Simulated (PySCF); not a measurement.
Gas-phase reaction: 4 SnHCl3 + SnH2 ⇌ 3 SnH2Cl2 + 2 SnCl3

Energies from PySCF, thermal terms from the rigid-rotor harmonic-oscillator model, ideal gas at 1 bar. † marks an energy on the PBE0/def2-TZVP geometry and frequencies. MP2 and CCSD(T) freeze the core. Open shells (unrestricted): SnCl3 (multiplicity 2); the rest are closed-shell singlets. Sn: scalar-relativistic def2 core potential, no spin-orbit coupling. SnHCl3, SnH2, SnH2Cl2, SnCl3: computed as isolated molecules; such fragments, hydroxides, amides, oligomers or adducts are transient or little studied in the gas. MP2 isn't extrapolated to the basis-set limit; its ΔH°(298 K) is 63.8 kJ in def2-SVP and 70.7 kJ in def2-TZVPP. CCSD(T) isn't extrapolated to the basis-set limit. The harmonic model lacks anharmonicity and excited electronic states, which grow with temperature; levels with a mode under 35 cm⁻¹ are left out. Soft modes under 120 cm⁻¹ make the harmonic entropy rough for SnHCl3, SnH2Cl2, SnCl3.

ΔH° and ΔS° at 298 K: BLYP/def2-TZVP† 9 kJ, 34 J/K; CCSD(T)/def2-SVP† 69 kJ, 34 J/K; HF/def2-TZVP† 16 kJ, 34 J/K; MP2/def2-SVP† 64 kJ, 34 J/K.

**Question.** With the heat capacities included, give log10 K (1 bar) at 800, 1600, 1800, 2000, 2500 K from BLYP/def2-TZVP†, CCSD(T)/def2-SVP†, HF/def2-TZVP†, MP2/def2-SVP†.

**Answer.** 
```csv
T (K),BLYP/def2-TZVP†,CCSD(T)/def2-SVP†,HF/def2-TZVP†,MP2/def2-SVP†
800,1.1,-2.8,0.7,-2.5
1600,1.3,-0.6,1.1,-0.5
1800,1.4,-0.4,1.2,-0.2
2000,1.4,-0.2,1.2,-0.1
2500,1.4,0.1,1.3,0.3
```
